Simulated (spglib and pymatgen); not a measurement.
Nd3Te4 in I-43d

Space group I-43d (No. 220); a = b = c = 9.559 Å, α = β = γ = 90.00°

```tsv
atom	site	symmetry	x	y	z
Nd	12a	-4..	0.0000	0.2500	0.3750
Te	16c	.3.	0.0731	0.0731	0.0731
```

Question: Decompose the zone-centre vibrations into irreducible representations and say which are IR or Raman active.

Answer: Point group -43m, 14 atoms in the primitive cell, 42 modes. Γ = A1 + 2A2 + 3E + 5T1 + 6T2. Acoustic: T2. IR active: 5T2. Raman active: A1 + 3E + 5T2. Silent: 2A2 + 5T1. (Labels as in phonopy's character tables, standard setting.)

Structure: Materials Project mp-2204, relaxed with DFT. Analysis: spglib and pymatgen, 0.01 Å.
